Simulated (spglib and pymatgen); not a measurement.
```cif
data_CrNi3
_chemical_formula_sum 'Cr1 Ni3'
_space_group_name_H-M_alt 'Pm-3m'
_space_group_IT_number 221
_space_group_name_Hall '-P 4 2 3'
_cell_length_a 3.54456
_cell_length_b 3.54456
_cell_length_c 3.54456
_cell_angle_alpha 90.000
_cell_angle_beta 90.000
_cell_angle_gamma 90.000
loop_
_atom_site_label
_atom_site_type_symbol
_atom_site_symmetry_multiplicity
_atom_site_Wyckoff_symbol
_atom_site_fract_x
_atom_site_fract_y
_atom_site_fract_z
_atom_site_occupancy
Cr1 Cr 1 a 0.00000 0.00000 0.00000 1
Ni1 Ni 3 c 0.00000 0.50000 0.50000 1
```

Q: What layers does a cut along (211) meet, and what is the surface unit cell?

A: Surface mesh 5.013 Å × 6.139 Å, angle 90.0°, area 30.78 Å². The stacking repeats (up to a lateral shift) every 1.447 Å. Layers (atoms within 0.1 Å grouped), per mesh:

| layer | height (Å) | atoms | gap to next (Å) |
|---|---|---|---|
| 1 | 0.00 | Ni2 | 0.72 |
| 2 | 0.72 | Cr Ni | 0.72 |

Coordinates from mp-1007974 of the Materials Project (computed, not measured). Analysis: spglib and pymatgen, 0.01 Å.
